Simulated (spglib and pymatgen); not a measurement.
## SrCaDyBiO₆ in Cm

Space group Cm (No. 8); a = 10.2501 Å, b = 6.0266 Å, c = 5.9316 Å, α = γ = 90.00°, β = 124.77°

| atom | site | symmetry | x | y | z |
|---|---|---|---|---|---|
| Sr | 2a | m | 0.2509 | 0.0000 | 0.7710 |
| Ca | 2a | m | 0.2499 | 0.5000 | 0.2163 |
| Dy | 2a | m | 0.4998 | 0.0000 | 0.4989 |
| Bi | 2a | m | 0.4997 | 0.5000 | 0.9993 |
| O | 2a | m | 0.2421 | 0.0000 | 0.3478 |
| O | 2a | m | 0.2599 | 0.5000 | 0.6302 |
| O | 4b | 1 | 0.0662 | 0.2554 | 0.8340 |
| O | 4b | 1 | 0.4326 | 0.2629 | 0.1843 |

Problem. Generate every atomic position in the conventional cell.

Solution. 20 atoms, in fractional coordinates:

```tsv
atom	x	y	z
Sr	0.2509	0.0000	0.7710
Sr	0.7509	0.5000	0.7710
Ca	0.2499	0.5000	0.2163
Ca	0.7499	0.0000	0.2163
Dy	0.4998	0.0000	0.4989
Dy	0.9998	0.5000	0.4989
Bi	0.4997	0.5000	0.9993
Bi	0.9997	0.0000	0.9993
O	0.2421	0.0000	0.3478
O	0.7421	0.5000	0.3478
O	0.2599	0.5000	0.6302
O	0.7599	0.0000	0.6302
O	0.0662	0.2554	0.8340
O	0.0662	0.7446	0.8340
O	0.5662	0.2446	0.8340
O	0.5662	0.7554	0.8340
O	0.4326	0.2629	0.1843
O	0.4326	0.7371	0.1843
O	0.9326	0.2371	0.1843
O	0.9326	0.7629	0.1843
```

Structure: Materials Project mp-1520532, relaxed with DFT. By spglib and pymatgen, symprec 0.01 Å.
